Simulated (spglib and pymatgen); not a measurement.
Space group P2₁ (No. 4); a = 6.235 Å, b = 5.825 Å, c = 8.440 Å, α = 90.00°, β = 102.12°, γ = 90.00°

| atom | site | symmetry | x | y | z |
|---|---|---|---|---|---|
| Ce | 2a | 1 | 0.3390 | 0.7996 | 0.3125 |
| Hf | 2a | 1 | 0.8083 | 0.2900 | 0.2229 |
| F | 2a | 1 | 0.4386 | 0.1235 | 0.4731 |
| F | 2a | 1 | 0.0558 | 0.0729 | 0.2247 |
| F | 2a | 1 | 0.0274 | 0.5440 | 0.2397 |
| F | 2a | 1 | 0.5537 | 0.4991 | 0.2121 |
| F | 2a | 1 | 0.2440 | 0.7973 | 0.0170 |
| F | 2a | 1 | 0.1400 | 0.7849 | 0.5360 |
| F | 2a | 1 | 0.6182 | 0.0124 | 0.2150 |

Question: List all atoms of the conventional cell.

Answer: 18 atoms, in fractional coordinates:

```tsv
atom	x	y	z
Ce	0.3390	0.7996	0.3125
Ce	0.6610	0.2996	0.6875
Hf	0.1917	0.7900	0.7771
Hf	0.8083	0.2900	0.2229
F	0.4386	0.1235	0.4731
F	0.5614	0.6235	0.5269
F	0.0558	0.0729	0.2247
F	0.9442	0.5729	0.7753
F	0.0274	0.5440	0.2397
F	0.9726	0.0440	0.7603
F	0.4463	0.9991	0.7879
F	0.5537	0.4991	0.2121
F	0.2440	0.7973	0.0170
F	0.7560	0.2973	0.9830
F	0.1400	0.7849	0.5360
F	0.8600	0.2849	0.4640
F	0.3818	0.5124	0.7850
F	0.6182	0.0124	0.2150
```

Structure: Materials Project mp-1213837, relaxed with DFT. (spglib and pymatgen; tolerance 0.01 Å.)
